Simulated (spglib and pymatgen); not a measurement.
# Ni₁₉Ge₁₂ in C2

```cif
data_Ge24Ni38
_chemical_formula_sum 'Ni38 Ge24'
_space_group_name_H-M_alt 'C2'
_space_group_IT_number 5
_space_group_name_Hall 'C 2y'
_cell_length_a 11.65065
_cell_length_b 6.71166
_cell_length_c 10.06318
_cell_angle_alpha 90.000
_cell_angle_beta 90.066
_cell_angle_gamma 90.000
loop_
_atom_site_label
_atom_site_type_symbol
_atom_site_symmetry_multiplicity
_atom_site_Wyckoff_symbol
_atom_site_fract_x
_atom_site_fract_y
_atom_site_fract_z
_atom_site_occupancy
Ni1 Ni 2 b 0.50000 0.17140 0.50000 1
Ni2 Ni 4 c 0.00200 0.00350 0.74560 1
Ni3 Ni 4 c 0.16560 0.49770 0.74770 1
Ni4 Ni 4 c 0.33190 0.67050 0.00360 1
Ni5 Ni 4 c 0.15940 0.82590 0.12580 1
Ni6 Ni 4 c 0.33100 0.32950 0.62300 1
Ni7 Ni 4 c 0.32300 0.34190 0.37620 1
Ni8 Ni 4 c 0.33590 0.33350 0.12580 1
Ni9 Ni 4 c 0.00570 0.34560 0.12580 1
Ni10 Ni 4 c 0.01160 0.33490 0.37730 1
Ge1 Ge 2 a 0.00000 0.97430 0.00000 1
Ge2 Ge 2 b 0.50000 0.52280 0.50000 1
Ge3 Ge 4 c 0.01540 0.65280 0.25250 1
Ge4 Ge 4 c 0.35000 0.01860 0.00230 1
Ge5 Ge 4 c 0.17580 0.49550 0.50200 1
Ge6 Ge 4 c 0.18580 0.14990 0.74770 1
Ge7 Ge 4 c 0.16760 0.19610 0.24800 1
```

Decompose the zone-centre vibrations into irreducible representations and say which are IR or Raman active.

Point group 2, 31 atoms in the primitive cell, 93 modes. Γ = 45A + 48B. Acoustic: A + 2B. IR active: 44A + 46B. Raman active: 44A + 46B. Silent: none. (Labels as in phonopy's character tables, standard setting.)

The structure is the DFT-relaxed one (GGA, GGA+U or r2SCAN) of Materials Project entry mp-30082. Worked out with spglib and pymatgen to 0.01 Å.
